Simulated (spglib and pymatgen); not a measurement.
**Hg₂Mo₂O₇ in P-1**

Space group P-1 (No. 2); a = 7.098 Å, b = 7.161 Å, c = 8.171 Å, α = 64.72°, β = 66.40°, γ = 66.88°

```csv
atom,site,symmetry,x,y,z
Hg,2i,1,0.1812,0.3256,0.3677
Hg,2i,1,0.3729,0.1759,0.6218
Mo,2i,1,0.8090,0.3736,0.1359
Mo,2i,1,0.2998,0.8785,0.1216
O,2i,1,0.4638,0.0034,0.1631
O,2i,1,0.7644,0.1858,0.3543
O,2i,1,0.7046,0.2866,0.0073
O,2i,1,0.1767,0.7503,0.3478
O,2i,1,0.0279,0.4556,0.1521
O,2i,1,0.5955,0.5975,0.1634
O,2i,1,0.1009,0.1076,0.0551
```

### Question
List all atoms of the conventional cell.

### Answer
22 atoms, in fractional coordinates:

```json
[
 {"atom": "Hg", "x": "0.1812", "y": "0.3256", "z": "0.3677"},
 {"atom": "Hg", "x": "0.8188", "y": "0.6744", "z": "0.6323"},
 {"atom": "Hg", "x": "0.3729", "y": "0.1759", "z": "0.6218"},
 {"atom": "Hg", "x": "0.6271", "y": "0.8241", "z": "0.3782"},
 {"atom": "Mo", "x": "0.1910", "y": "0.6264", "z": "0.8641"},
 {"atom": "Mo", "x": "0.8090", "y": "0.3736", "z": "0.1359"},
 {"atom": "Mo", "x": "0.2998", "y": "0.8785", "z": "0.1216"},
 {"atom": "Mo", "x": "0.7002", "y": "0.1215", "z": "0.8784"},
 {"atom": "O", "x": "0.4638", "y": "0.0034", "z": "0.1631"},
 {"atom": "O", "x": "0.5362", "y": "0.9966", "z": "0.8369"},
 {"atom": "O", "x": "0.2356", "y": "0.8142", "z": "0.6457"},
 {"atom": "O", "x": "0.7644", "y": "0.1858", "z": "0.3543"},
 {"atom": "O", "x": "0.2954", "y": "0.7134", "z": "0.9927"},
 {"atom": "O", "x": "0.7046", "y": "0.2866", "z": "0.0073"},
 {"atom": "O", "x": "0.1767", "y": "0.7503", "z": "0.3478"},
 {"atom": "O", "x": "0.8233", "y": "0.2497", "z": "0.6522"},
 {"atom": "O", "x": "0.0279", "y": "0.4556", "z": "0.1521"},
 {"atom": "O", "x": "0.9721", "y": "0.5444", "z": "0.8479"},
 {"atom": "O", "x": "0.4045", "y": "0.4025", "z": "0.8366"},
 {"atom": "O", "x": "0.5955", "y": "0.5975", "z": "0.1634"},
 {"atom": "O", "x": "0.1009", "y": "0.1076", "z": "0.0551"},
 {"atom": "O", "x": "0.8991", "y": "0.8924", "z": "0.9449"}
]
```

Structure: Materials Project mp-554533, relaxed with DFT. Analysis: spglib and pymatgen, 0.01 Å.
